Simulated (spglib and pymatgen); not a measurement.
TbSnRh: hexagonal, a = 7.5838 Å, b = 7.5838 Å, c = 3.7948 Å, α = 90.00°, β = 90.00°, γ = 120.00°.

Compute d for (1 2 -2) and (-1 3 -2) and their interplanar angle.

d(1 2 -2) = 1.507 Å, d(-1 3 -2) = 1.507 Å, angle between normals 22.9°; both lie in the zone [245].

Compute d for (132) and (301) and their interplanar angle.

d(132) = 1.314 Å, d(301) = 1.896 Å, angle between normals 38.8°; both lie in the zone [3 5 -9].

Give the spacings of the planes (3 2 -1) and (310) and the angle between them.

d(3 2 -1) = 1.400 Å, d(310) = 1.822 Å, angle between normals 23.6°; both lie in the zone [1 -3 -3].

Structure: Materials Project mp-1084759, relaxed with DFT. Analysis: spglib and pymatgen, 0.01 Å.
